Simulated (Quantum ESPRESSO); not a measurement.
**Effort and miss along a sweep of ecutwfc: SnO₂ (P1, 12 atoms in the cell)**

Cell: a = 5.8197 Å, b = 5.8197 Å, c = 5.8197 Å, α = 112.13°, β = 108.15°, γ = 108.16°.

Computed with PBEsol, GBRV 1.5 ultrasoft (PBESOL) pseudopotentials (plane waves; Quantum ESPRESSO).

Base settings: ecutwfc = 40 Ry; ecutrho = 200 Ry; occupations = fixed; potentials = {Sn: sn_pbesol_v1.4.uspp.F.UPF, O: o_pbesol_v1.2.uspp.F.UPF}; K_POINTS = automatic 3 3 3 0 0 0; nbnd = 58; conv_thr = 1e-10 Ry; mixing_beta = 0.7.

Misses are taken against the tightest run, 80 Ry (ecutrho: 200 Ry → 400 Ry), which need not be fully converged itself. The energy is the free energy per atom.

The count of work is k-points × plane waves × bands × iterations; it is no time, and leaves out set-up, grids and terms that scale otherwise. Core times come from one kind of shared machine and are given to one figure; runs under 30 s give none.

The starting cell comes from a database of computed structures (which also holds hypothetical and non-ambient phases and stackings), without a prior relaxation at this level. Its atoms were displaced at random from the sites of space group no. 74. In the base run, with a pressure of about -4 GPa the cell is away from its equilibrium volume at this level. In the base run, forces exceed 1 eV/Å.

The runs (ecutwfc): 16 Ry (ecutrho: 200 Ry → 80 Ry) | 20 Ry (ecutrho: 200 Ry → 100 Ry) | 24 Ry (ecutrho: 200 Ry → 120 Ry) | 28 Ry (ecutrho: 200 Ry → 140 Ry) | 32 Ry (ecutrho: 200 Ry → 160 Ry) | 36 Ry (ecutrho: 200 Ry → 180 Ry) | 40 Ry | 46 Ry (ecutrho: 200 Ry → 230 Ry) | 52 Ry (ecutrho: 200 Ry → 260 Ry) | 60 Ry (ecutrho: 200 Ry → 300 Ry) | 70 Ry (ecutrho: 200 Ry → 350 Ry) | 80 Ry (ecutrho: 200 Ry → 400 Ry).

Task: Which is the coarsest setting among those run that, with all tighter ones, holds the energy within 20 meV/atom of the reference, and what does it save?

Result: 60 Ry (ecutrho: 200 Ry → 300 Ry), off by 8.3 meV/atom; its saving against the reference is no more than about a factor of 2 in the count of work.

Task: What does the step from 32 Ry (ecutrho: 200 Ry → 160 Ry) to 70 Ry (ecutrho: 200 Ry → 350 Ry) buy?

Result: It takes the miss in the energy from 150 to 6.5 meV/atom, for 3.0 times the count of work and roughly 2 times the time.

| ecutwfc | energy less reference (meV/atom) | pressure less reference (GPa) | largest difference in the force on any atom (eV/Å) | count of work / reference | core time / reference (rough) |
|---|---|---|---|---|---|
| 16 Ry (ecutrho: 200 Ry → 80 Ry) | 6626.24 | -177.01 | 1.632 | 0.090 | 0.1 |
| 20 Ry (ecutrho: 200 Ry → 100 Ry) | 2996.03 | -101.28 | 0.465 | 0.13 | 0.1 |
| 24 Ry (ecutrho: 200 Ry → 120 Ry) | 1240.13 | -57.97 | 0.169 | 0.16 | 0.2 |
| 28 Ry (ecutrho: 200 Ry → 140 Ry) | 456.61 | -28.80 | 0.039 | 0.21 | 0.2 |
| 32 Ry (ecutrho: 200 Ry → 160 Ry) | 150.68 | -10.24 | 0.017 | 0.27 | 0.3 |
| 36 Ry (ecutrho: 200 Ry → 180 Ry) | 71.99 | -1.51 | 0.005 | 0.30 | 0.3 |
| 40 Ry | 64.05 | 0.37 | 0.005 | 0.35 | 0.3 |
| 46 Ry (ecutrho: 200 Ry → 230 Ry) | 50.64 | -1.21 | 0.008 | 0.44 | 0.5 |
| 52 Ry (ecutrho: 200 Ry → 260 Ry) | 23.64 | -1.24 | 0.006 | 0.53 | 0.5 |
| 60 Ry (ecutrho: 200 Ry → 300 Ry) | 8.34 | 0.20 | 0.002 | 0.65 | 0.6 |
| 70 Ry (ecutrho: 200 Ry → 350 Ry) | 6.46 | 0.15 | 0.002 | 0.82 | 0.7 |
| 80 Ry (ecutrho: 200 Ry → 400 Ry) | 0.00 | 0.00 | 0.000 | 1.0 | 1 |

The last two settings still differ by 6.5 meV/atom, so the table cannot show that the reference is converged.
